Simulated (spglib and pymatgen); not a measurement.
Space group P2₁/c (No. 14); a = 5.5323 Å, b = 8.4704 Å, c = 8.8265 Å, α = γ = 90.00°, β = 124.41°

```csv
atom,site,symmetry,x,y,z
Cr,4e,1,0.3914,0.3109,0.1616
Hg,4e,1,0.0893,0.5389,0.3359
O,4e,1,0.7258,0.2791,0.2208
O,4e,1,0.2313,0.0667,0.4917
O,4e,1,0.2030,0.1398,0.1027
O,4e,1,0.4080,0.3862,0.3433
```

Q: Which lines does a powder of this crystal give with neutron radiation (λ = 1.5401 Å)?

A: Simulated powder pattern, neutron, λ = 1.5401 Å (kinematic, ideal powder, no thermal factors, coherent scattering alone; the 30 strongest lines at most, above 1 %, up to 2θ = 90°):

```
2θ (°)  d (Å)  I/Imax (%)       hkl
------  -----  ----------  --------
16.03   5.522          36     (011)
26.50   3.359          60  (-1 2 1)
26.62   3.345          30     (012)
28.72   3.104          53     (120)
29.76   2.999          53  (-1 2 2)
30.25   2.951          28     (111)
35.49   2.527          31     (121)
37.41   2.401          25     (130)
38.54   2.333         100     (013)
38.92   2.311          68  (-2 2 2)
40.85   2.206          27     (112)
41.68   2.164          34  (-2 2 3)
44.51   2.033          32     (041)
45.85   1.977          35  (-1 4 1)
50.20   1.815          30  (-3 0 2)
51.38   1.776          31     (132)
53.14   1.722          33  (-2 1 5)
53.29   1.717          41  (-1 3 4)
55.27   1.660          43  (-3 1 1)
58.64   1.573          42     (231)
58.87   1.567          36  (-3 1 5)
63.29   1.468          26  (-1 5 3)
68.53   1.368          33  (-1 6 1)
68.92   1.361          24     (152)
70.53   1.334          33  (-1 5 4)
72.40   1.304          25  (-2 3 6)
75.11   1.263          25     (242)
76.38   1.246          25  (-2 6 1)
83.33   1.158          28     (125)
86.89   1.120          25  (-3 6 3)
```

Structure: Materials Project mp-19155, relaxed with DFT. Worked out with spglib and pymatgen to 0.01 Å.
